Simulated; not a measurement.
## The Al2Te2 bilayer (AB) between two gates

How do the bands of the Al2Te2 bilayer (AB) follow a displacement field between two gates?

Program: an electronic-structure code. Level of theory: plane-wave DFT, PBE-D3(BJ), built-in PAW. Results are calculated unless marked as measured.

This is a report of a sequence of runs, with most program output left out.

**1. Set-up**

The cell holds 8 atoms: 4 Te and 4 Al. Its edges and angles: a = 4.087 Å, b = 4.087 Å, c = 56.394 Å, α = 90.0°, β = 90.0°, γ = 120.0°. Regions: layer 1: Al2Te2, 4 atoms (2 Te and 2 Al); layer 2: Al2Te2, 4 atoms (2 Te and 2 Al). Vacuum lies along c.

**2. Relaxation**

The starting cell is a guess, so the in-plane lattice and the atoms are relaxed first, with the slab cut off from its images along the normal.

Contents of input.yaml:

```yaml
crystal:
  lattice:
    - [4.0872, 0.0, 0.0]
    - [-2.0436, 3.5396190303, 0.0]
    - [0.0, 0.0, 56.3936775832]
  atoms:
    - { symbol: Te, position: [0.3333333333, 0.6666666667, 0.387454781] }
    - { symbol: Al, position: [0.0, 0.0, 0.407641785] }
    - { symbol: Al, position: [0.0, 0.0, 0.450554397] }
    - { symbol: Te, position: [0.3333333333, 0.6666666667, 0.470741401] }
    - { symbol: Te, position: [0.6666666667, 0.3333333333, 0.529258599] }
    - { symbol: Al, position: [0.3333333333, 0.6666666667, 0.549445603] }
    - { symbol: Al, position: [0.3333333333, 0.6666666667, 0.592358215] }
    - { symbol: Te, position: [0.6666666667, 0.3333333333, 0.612545219] }
  periodic: [true, true, false]
kpoints:
  mp_grid: { grid: [12, 12, 1] }
hamiltonian:
  xc: pbe
  dispersion: d3bj
scf:
  occupations: { method: fermi_dirac, width: 0.05 }
  convergence: { dr2_threshold: 1.0e-09 }
relax:
  f_tol: 0.004
  max_steps: 90
  cell: {}
output:
  write_potential: true
  write_density: true
  volumetric_format: npy
```

Run with:

```
dft run input.yaml --threads 4 --pin off --max-ram 8192MiB --backend cpu --events-out ev --progress --plain --runs-dir out
```

Wall time 3.4 min (4 threads of Arm Neoverse V1, shared host); peak memory 1.6 GiB.

Step by step:

```csv
step,energy less that of the first step (eV),largest force component (eV/Å),volume (Å³)
1,0.0000,0.9032,815.85
2,-0.2815,0.6220,819.73
3,-0.3583,0.3515,818.80
4,-0.3716,0.1598,795.67
5,-0.3794,0.0378,806.40
6,-0.3802,0.0026,806.33
7,-0.3803,0.0036,806.14
8,-0.3803,0.0007,806.15
9*,-0.3798,0.0008,806.15
```

Relaxation steps marked * repeat the geometry before them on a plane-wave basis chosen anew for their cell, so energy and pressure can jump there.

The run keeps the 6 symmetry operations that it works with, so distortions that break them were not tested.

```csv
cell as run,before,after,change
a (Å),4.087,4.063,-0.6 %
b (Å),4.087,4.063,-0.6 %
```

The atoms that moved most (Å, along periodic axes as changes of fractional coordinates times the final cell, across vacuum about the mean position):

```csv
atom,dx,dy,dz,length
Te8,0.000,0.000,0.478,0.478
Te1,0.000,0.000,-0.478,0.478
Al7,0.000,0.000,0.327,0.327
Al2,0.000,0.000,-0.327,0.327
Al6,0.000,0.000,0.199,0.199
Al3,0.000,0.000,-0.199,0.199
Te4,0.000,0.000,-0.050,0.050
Te5,0.000,0.000,0.049,0.049
```

The lattice constant a goes from 4.087 to 4.063 Å.

**3. Gated layer, displacement field 0, start network**

The slab is cut off from its images along the normal. Two sheets of opposite charge stand for the gates, so the stack stays neutral in a displacement field; barriers ahead of the sheets keep electrons from leaking to them. The uncharged case sets the zero.

Contents of input.yaml:

```yaml
crystal:
  lattice:
    - [4.0628259816, 0.0, 0.0]
    - [-2.0314129908, 3.5185105112, 0.0]
    - [0.0, 0.0, 56.3500166884]
  atoms:
    - { symbol: Te, position: [0.3333333333, 0.6666666667, 0.3788818754] }
    - { symbol: Al, position: [0.0, 0.0, 0.4017634299] }
    - { symbol: Al, position: [0.0, 0.0, 0.4469886323] }
    - { symbol: Te, position: [0.3333333333, 0.6666666667, 0.4698366778] }
    - { symbol: Te, position: [0.6666666667, 0.3333333333, 0.5301397265] }
    - { symbol: Al, position: [0.3333333333, 0.6666666667, 0.5530134162] }
    - { symbol: Al, position: [0.3333333333, 0.6666666667, 0.5982347096] }
    - { symbol: Te, position: [0.6666666667, 0.3333333333, 0.6211181246] }
  periodic: [true, true, false]
  symmetry: { detect: true }
kpoints:
  mp_grid: { grid: [24, 24, 1] }
  band_path:
    path: [[0, 0, 0], [0.5, 0, 0], [0.33333333, 0.33333333, 0], [0, 0, 0]]
    npoints: 16
hamiltonian:
  xc: pbe
  dispersion: d3bj
scf:
  occupations: { method: fermi_dirac, width: 0.02585 }
  convergence: { dr2_threshold: 1.0e-10 }
output:
  forces: true
  eigenvalues: true
  dos: { projected: true, e_range: [-3, 3], de: 0.01 }
  write_potential: true
  write_density: true
  volumetric_format: npy
  elf: true
external_charges:
  - { charge: 0, barrier: 10, axis: 3, height: 38.5, sigma: 0.25 }
  - { charge: 0, barrier: 10, axis: 3, height: 17.85, sigma: 0.25 }
```

Elapsed: 2.4 min, on 4 threads; peak memory 2.4 GiB.

Numbers from this step:

| Quantity | Value |
| --- | --- |
| gap on the k-mesh | 1.371 eV |
| gap along the path | 1.371 eV |
| smallest direct gap along the path | 2.236 eV |
| gap, the smaller of path and mesh | 1.371 eV |
| potential beyond the upper barrier and gate, less the barrier, from the Fermi level | 4.199 eV |

Running mean over a fixed 2.8 Å (it still follows the layers) of the planar mean; beyond a gate it holds the 10 eV model barrier. Electron's electrostatic potential energy less the Fermi level against z:

```csv
z (Å),electron's electrostatic potential energy less the Fermi level (eV)
4,14.2
5,14.2
6,14.2
7,14.2
8,14.2
9,14.2
10,14.2
11,14.2
12,14.2
13,14.2
14,14.2
15,14.2
16,14.2
17,12.3
18,8.67
19,4.73
20,1.92
21,-1.04
22,-2.71
23,-1.84
24,-0.989
25,-1.96
26,-2.72
27,-0.582
28,0.790
29,0.486
30,-2.27
31,-2.25
32,-1.31
33,-1.48
34,-2.38
35,-1.97
36,1.15
37,3.30
38,7.34
39,11.0
40,14.0
41,14.2
42,14.2
43,14.2
44,14.2
45,14.2
46,14.2
47,14.2
48,14.2
49,14.2
50,14.2
51,14.2
52,14.2
```

The density of states has structure finer than the step of the table below, so its rows give means over 0.2 eV, whole bins alone (the curve runs from -3 to 2.41 eV). Peaks (eV: height): -2.68: 15.3, -2.49: 12.5, -2.40: 14.5, -2.32: 10.4, -2.11: 10.1, -1.29: 11.6, 2.13: 13.6.

The density of states by energy, zero at the Fermi level of the run, which the smearing sets inside the gap; means over each step:

```csv
energy (eV),density of states (states/eV a cell)
-2.8,6.99
-2.6,10.2
-2.4,10.5
-2.2,7.82
-2.0,6.25
-1.8,4.74
-1.6,4.06
-1.4,3.89
-1.2,2.02
-1.0,0.904
-0.8,1.50
-0.6,0.246
-0.4,0
-0.2,0
0.0,0
0.2,0
0.4,0
0.6,0.0785
0.8,2.42
1.0,4.07
1.2,5.25
1.4,4.32
1.6,4.18
1.8,4.24
2.0,5.52
2.2,5.81
```

Projected DOS per atom over height of the atomic layer and energy from the Fermi level. Layers: Te Al Al Te Te Al Al Te from below.

Ten even steps from '0' (0.00 states/eV) to '9' (2.17 states/eV), each cell a mean:
```
13311331
24422442
13311321
12211221
12211231
23322332
11111211
00000000
00000000
00000000
00000000
00000000
00000000
00000000
00010000
31122113
31133113
32243113
52255336
92389226
92277229
51155115
```
Columns: height of the atomic layer (Å) from 21.4 to 35 (not evenly spaced); rows upwards: energy from the Fermi level (eV) from -2.98 to 2.42.

Electronic bands along the path, in eV, zero at the Fermi level of the run, which the smearing sets inside the gap:

```csv
point,band 35,band 36,band 37,band 38,band 39,band 40,band 41,band 42
Γ,-1.43,-1.37,-1.37,-0.72,1.52,1.81,1.83,1.90
halfway,-2.11,-2.02,-1.36,-1.08,1.16,1.34,1.92,1.99
M,-2.53,-2.51,-2.26,-2.14,0.67,0.77,1.11,1.26
halfway,-2.56,-2.41,-2.22,-2.12,1.09,1.17,1.75,1.98
K,-2.53,-2.42,-2.31,-2.17,0.74,0.83,2.11,2.12
halfway,-2.65,-2.56,-1.35,-1.18,1.76,1.84,2.47,2.59
Γ,-1.43,-1.37,-1.37,-0.72,1.52,1.81,1.83,1.90
```

Valence density in the ca plane at fractional y = 0.667, with atoms of Te and Al within 0.2 Å of it. It is the smooth field of the valence electrons, not physical close to the nuclei.

Ten steps, logarithmic in the rise over the least value, from '0' (0 e/Å³) to '9' (14 e/Å³), each cell a mean:
```
00000000000000000001111111000111111100000112
00000000000000000000111111111111111000000122
00000000000000000001111111000111111100000112
00000000000000000012222111000011222211000111
00000000000000000123433210000012234321000011
00000000000000001246764210000012367642100001
00000000000000001358985310000012489963100000
00000000000000001358995310000012589963100000
00000000000000001246874210000012368742100001
00000000000000000123433210000012234331100011
00000000000000000012222110000011222211000011
```
Columns run along c (16.0 Å, from fractional 0.25 to 0.53 of the cell), rows up along a (4.1 Å). Atoms in or near the plane, at fractional coordinates: Te at (0.38, 0.33), Te at (0.47, 0.33).

Electrostatic potential energy in the ca plane at fractional y = 0.667, with atoms of Te and Al within 0.2 Å of it. With pseudopotentials it is smooth inside the atoms' cores, unlike the true potential.

Values in eV, 6 rows by 16 columns, each cell a mean:
```
 10  10  10   9   1   0  -1  -3  -6  -4  -4  -6  -3  -1  -1  -6
 10  10  10   9   1   0  -1  -4  -6  -4  -3  -6  -4  -2  -1  -6
 10  10  10   9   1   0  -8 -17  -8  -2  -2  -7 -17  -9  -1  -3
 10  10  10   9   1  -1 -12   7 -13  -1  -1 -13   6 -12  -1  -2
 10  10  10   9   1  -1 -13  -1 -13  -1  -1 -12  -1 -13  -1  -2
 10  10  10   9   1   0  -5 -14  -6  -2  -2  -6 -14  -6  -1  -3
```
Columns run along c (16.0 Å, from fractional 0.25 to 0.53 of the cell; values clipped at the 3rd and 97th percentile), rows up along a (4.1 Å). Atoms in or near the plane, at fractional coordinates: Te at (0.38, 0.33), Te at (0.47, 0.33).

ELF in the ca plane at fractional y = 0.667, with atoms of Te and Al within 0.2 Å of it. It is the smooth field of the valence electrons, not physical close to the nuclei.

Values, 6 rows by 16 columns, each cell a mean:
```
0.00 0.00 0.00 0.00 0.00 0.03 0.13 0.32 0.41 0.46 0.48 0.41 0.33 0.11 0.23 0.64
0.00 0.00 0.00 0.00 0.01 0.07 0.28 0.45 0.50 0.41 0.43 0.49 0.46 0.22 0.19 0.62
0.00 0.00 0.00 0.00 0.07 0.49 0.71 0.51 0.63 0.21 0.19 0.62 0.51 0.64 0.14 0.35
0.00 0.00 0.00 0.00 0.17 0.70 0.62 0.08 0.47 0.17 0.14 0.48 0.09 0.57 0.28 0.11
0.00 0.00 0.00 0.00 0.15 0.67 0.66 0.18 0.51 0.17 0.14 0.52 0.19 0.60 0.24 0.15
0.00 0.00 0.00 0.00 0.04 0.37 0.66 0.59 0.64 0.25 0.24 0.63 0.59 0.57 0.12 0.45
```
Columns run along c (16.0 Å, from fractional 0.25 to 0.53 of the cell), rows up along a (4.1 Å). Atoms in or near the plane, at fractional coordinates: Te at (0.38, 0.33), Te at (0.47, 0.33).

The gap, the smaller of path and mesh, is 1.371 eV.

**4. Gated layer, displacement field 0.905 V/nm**

Edit input.yaml of step 3 so:

```diff
@@ -30,3 +30,2 @@
   eigenvalues: true
-  dos: { projected: true, e_range: [-3, 3], de: 0.01 }
   write_potential: true
@@ -34,5 +33,6 @@
   volumetric_format: npy
-  elf: true
 external_charges:
   - { charge: 0, barrier: 10, axis: 3, height: 38.5, sigma: 0.25 }
+  - { charge: -0.007148, axis: 3, height: 40.0, sigma: 0.5 }
   - { charge: 0, barrier: 10, axis: 3, height: 17.85, sigma: 0.25 }
+  - { charge: 0.007148, axis: 3, height: 16.35, sigma: 0.5 }
```

The job ended after 2.5 min (4 threads; peak memory 2.1 GiB; 9.7 min of CPU time).

Numbers from this step:

```
gap on the k-mesh                                                                   : 1.361 eV
gap along the path                                                                  : 1.361 eV
smallest direct gap along the path                                                  : 2.229 eV
gap, the smaller of path and mesh                                                   : 1.361 eV
potential beyond the upper barrier and gate, less the barrier, from the Fermi level : 4.611 eV
```

Electronic bands along the path, in eV, zero at the Fermi level of the run, which the smearing sets inside the gap:

```csv
point,band 35,band 36,band 37,band 38,band 39,band 40,band 41,band 42
Γ,-1.43,-1.35,-1.35,-0.72,1.51,1.81,1.83,1.92
halfway,-2.11,-2.01,-1.36,-1.08,1.15,1.35,1.91,2.00
M,-2.57,-2.50,-2.21,-2.16,0.67,0.77,1.15,1.23
halfway,-2.55,-2.43,-2.21,-2.11,1.07,1.20,1.73,2.00
K,-2.53,-2.48,-2.25,-2.17,0.78,0.79,2.08,2.16
halfway,-2.63,-2.56,-1.35,-1.17,1.74,1.87,2.47,2.59
Γ,-1.43,-1.35,-1.35,-0.72,1.51,1.81,1.83,1.92
```

The gap, the smaller of path and mesh, is 1.361 eV.

**5. Gated layer, displacement field 1.81 V/nm**

Edit input.yaml of step 4 so:

```diff
@@ -35,4 +35,4 @@
   - { charge: 0, barrier: 10, axis: 3, height: 38.5, sigma: 0.25 }
-  - { charge: -0.007148, axis: 3, height: 40.0, sigma: 0.5 }
+  - { charge: -0.014295, axis: 3, height: 40.0, sigma: 0.5 }
   - { charge: 0, barrier: 10, axis: 3, height: 17.85, sigma: 0.25 }
-  - { charge: 0.007148, axis: 3, height: 16.35, sigma: 0.5 }
+  - { charge: 0.014295, axis: 3, height: 16.35, sigma: 0.5 }
```

The job ended after 2.6 min (4 threads; peak memory 2.1 GiB; 10 min of CPU time).

Electronic bands along the path, in eV, zero at the Fermi level of the run, which the smearing sets inside the gap:

```csv
point,band 35,band 36,band 37,band 38,band 39,band 40,band 41,band 42
Γ,-1.41,-1.28,-1.28,-0.70,1.50,1.78,1.85,1.98
halfway,-2.09,-1.95,-1.36,-1.04,1.14,1.38,1.88,2.06
M,-2.59,-2.44,-2.17,-2.15,0.64,0.80,1.18,1.25
halfway,-2.54,-2.44,-2.19,-2.07,1.04,1.25,1.71,2.04
K,-2.54,-2.52,-2.18,-2.15,0.74,0.86,2.05,2.21
halfway,-2.57,-2.54,-1.37,-1.13,1.71,1.92,2.46,2.56
Γ,-1.41,-1.28,-1.28,-0.70,1.50,1.78,1.85,1.98
```

The gap, the smaller of path and mesh, is 1.315 eV.

**6. Gated layer, displacement field 2.71 V/nm**

Edit input.yaml of step 5 so:

```diff
@@ -35,4 +35,4 @@
   - { charge: 0, barrier: 10, axis: 3, height: 38.5, sigma: 0.25 }
-  - { charge: -0.014295, axis: 3, height: 40.0, sigma: 0.5 }
+  - { charge: -0.021443, axis: 3, height: 40.0, sigma: 0.5 }
   - { charge: 0, barrier: 10, axis: 3, height: 17.85, sigma: 0.25 }
-  - { charge: 0.014295, axis: 3, height: 16.35, sigma: 0.5 }
+  - { charge: 0.021443, axis: 3, height: 16.35, sigma: 0.5 }
```

Run time: 2.6 min. Hardware: 4 threads; peak memory 2.1 GiB.

The gap, the smaller of path and mesh, is 1.252 eV.

**7. Gated layer, displacement field 3.62 V/nm**

Edit input.yaml of step 6 so:

```diff
@@ -30,2 +30,3 @@
   eigenvalues: true
+  dos: { projected: true, e_range: [-3, 3], de: 0.01 }
   write_potential: true
@@ -33,6 +34,7 @@
   volumetric_format: npy
+  elf: true
 external_charges:
   - { charge: 0, barrier: 10, axis: 3, height: 38.5, sigma: 0.25 }
-  - { charge: -0.021443, axis: 3, height: 40.0, sigma: 0.5 }
+  - { charge: -0.02859, axis: 3, height: 40.0, sigma: 0.5 }
   - { charge: 0, barrier: 10, axis: 3, height: 17.85, sigma: 0.25 }
-  - { charge: 0.021443, axis: 3, height: 16.35, sigma: 0.5 }
+  - { charge: 0.02859, axis: 3, height: 16.35, sigma: 0.5 }
```

The job ended after 2.7 min (4 threads; peak memory 2.4 GiB; 11 min of CPU time).

The electron's electrostatic potential energy less the Fermi level oscillates, so the rows of the table below give means over windows of 2 Å about each position, cut where the curve ends. Its maxima inside the range that stand out by 2 % of the span (Å: eV): 23.9: -1.14, 28.6: 1.04, 32.4: -0.743. Its minima: 21.9: -2.97, 26.0: -2.85, 30.4: -2.59, 34.5: -2.43.

Running mean over a fixed 2.8 Å (it still follows the layers) of the planar mean; beyond a gate it holds the 10 eV model barrier. The electron's electrostatic potential energy less the Fermi level by z; means over each step:

```csv
z (Å),electron's electrostatic potential energy less the Fermi level (eV)
4,12.6
6,12.6
8,12.6
10,12.6
12,12.6
14,12.6
16,12.4
18,7.63
20,1.39
22,-2.43
24,-1.57
26,-2.22
28,0.700
30,-1.61
32,-1.26
34,-1.92
36,1.29
38,8.22
40,14.9
42,15.9
44,15.9
46,15.9
48,15.9
50,15.9
52,15.9
```

The gap, the smaller of path and mesh, is 1.179 eV.

**8. Gated layer, displacement field -1.81 V/nm**

Edit input.yaml of step 7 so:

```diff
@@ -37,4 +37,4 @@
   - { charge: 0, barrier: 10, axis: 3, height: 38.5, sigma: 0.25 }
-  - { charge: -0.02859, axis: 3, height: 40.0, sigma: 0.5 }
+  - { charge: 0.014295, axis: 3, height: 40.0, sigma: 0.5 }
   - { charge: 0, barrier: 10, axis: 3, height: 17.85, sigma: 0.25 }
-  - { charge: 0.02859, axis: 3, height: 16.35, sigma: 0.5 }
+  - { charge: -0.014295, axis: 3, height: 16.35, sigma: 0.5 }
```

Wall time 2.5 min (4 threads); peak memory 2.4 GiB.

The gap, the smaller of path and mesh, is 1.290 eV.

**9. The series together**

This step: plane-wave DFT, PBE-D3(BJ), built-in PAW; response to a displacement field between two gates.

The potential behind each gate is read from every run and counted from the uncharged case.

Numbers from this step:

```
electrostatic distance between the gates : 9.028 Å
geometric distance between the gates     : 23.65 Å
```

Electron's potential behind the upper gate less behind the lower, less the value without field. The step of the electron's potential energy between the gates by displacement field D/eps0:

```csv
displacement field D/eps0 (V/nm),step of the electron's potential energy between the gates (eV)
-1.81,-1.63
0.00,0
0.90,0.817
1.81,1.63
2.71,2.45
3.62,3.27
```

The smaller of the gaps on the path and on the k-mesh, counted as 0 under 0.03 eV. Table of gap by displacement field D/eps0:

```csv
displacement field D/eps0 (V/nm),gap (eV)
-1.81,1.29
0.00,1.37
0.90,1.36
1.81,1.32
2.71,1.25
3.62,1.18
```

By hand: 3.62 V/nm over the 23.65 Å between the sheets would give 8.56 V in vacuum; the run has 3.27 V, as over 9.03 Å.

**10. Varying the input**

This step: plane-wave DFT, PBE-D3(BJ), built-in PAW.

A run with a changed input: it repeats the earlier run at 0.905 V/nm with basis.xc_grid to 4 and basis.ecutwfc to 350 eV.

Edit input.yaml of step 8 so:

```diff
@@ -30,3 +30,2 @@
   eigenvalues: true
-  dos: { projected: true, e_range: [-3, 3], de: 0.01 }
   write_potential: true
@@ -34,7 +33,9 @@
   volumetric_format: npy
-  elf: true
 external_charges:
   - { charge: 0, barrier: 10, axis: 3, height: 38.5, sigma: 0.25 }
-  - { charge: 0.014295, axis: 3, height: 40.0, sigma: 0.5 }
+  - { charge: -0.007148, axis: 3, height: 40.0, sigma: 0.5 }
   - { charge: 0, barrier: 10, axis: 3, height: 17.85, sigma: 0.25 }
-  - { charge: -0.014295, axis: 3, height: 16.35, sigma: 0.5 }
+  - { charge: 0.007148, axis: 3, height: 16.35, sigma: 0.5 }
+basis:
+  xc_grid: 4
+  ecutwfc: "350 eV"
```

Run time: 1.9 min. Hardware: 4 threads; peak memory 2 GiB.

```csv
quantity,this run,earlier run,difference
gap along the path (eV),1.360,1.361,-9.2e-4
smallest direct gap along the path (eV),2.228,2.229,-8.9e-4
gap on the k-mesh (eV),1.360,1.361,-9.2e-4
"potential beyond the upper barrier and gate, less the barrier, from the Fermi level (eV)",4.611,4.611,4.5e-4
```

Nothing in the table moves by 0.01 in its unit. The run took 16 SCF cycles against 15.

The change did no harm here.

**11. A changed input**

This step: plane-wave DFT, PBE-D3(BJ), built-in PAW, but for the change named below.

An input spoilt on purpose, to show how the run answers: it repeats the earlier run at 0.905 V/nm with hamiltonian.xc from pbe to gga, and scf.max_iter set to 100.

Edit input.yaml of step 10 so:

```diff
@@ -22,3 +22,3 @@
 hamiltonian:
-  xc: pbe
+  xc: gga
   dispersion: d3bj
@@ -27,2 +27,3 @@
   convergence: { dr2_threshold: 1.0e-10 }
+  max_iter: 100
 output:
@@ -38,4 +39 @@
   - { charge: 0.007148, axis: 3, height: 16.35, sigma: 0.5 }
-basis:
-  xc_grid: 4
-  ecutwfc: "350 eV"
```

Elapsed: 0.03 s, on 4 threads; peak memory 0.022 GiB.

The run ended with an error.

The program's message: “Error: YAML parse error: error: line 23 column 7: hamiltonian.xc: unknown variant `gga`, expected one of `lda`, `lda-pw`, `pw92`, `pbe`, `pbesol`, `rpbe`, `revpbe`, `blyp`, `pbe0`, `revpbe0`, `b3lyp`, …”

The fault put into the input: an unknown functional.

**12. Outcome**

* gap with uncharged gates: 1.37 eV
* electrostatic distance between the gates: 9.03 Å
* geometric distance between the gates: 23.7 Å
* gap at 3.62 V/nm: 1.18 eV

The gap goes from 1.37 to 1.18 eV at 3.6 V/nm. The layers screen the field: the voltage is that of a vacuum gap 14.6 Å narrower than the real distance. The gates are charged sheets behind model barriers, not atoms. Gaps are the smaller of those on the path and on the mesh; band edges between these points would make them smaller still. Spin-orbit coupling is left out, which matters for the bands of elements this heavy.

[Logs are printed without paths, hosts, clocks, repeated set-up lines and the standing remarks that a program may print on its own settings, such as how far it seeks lower states.]

[Hosts, paths, dates, database ids (printed as entryN), source tags and the programs' standing remarks are cut or masked in the printed files.]

[Maps of the electrostatic potential energy from the program leave out the sawtooth potential of an applied field or a dipole correction, so their vacuum need not be flat; planar profiles and work functions include it.]
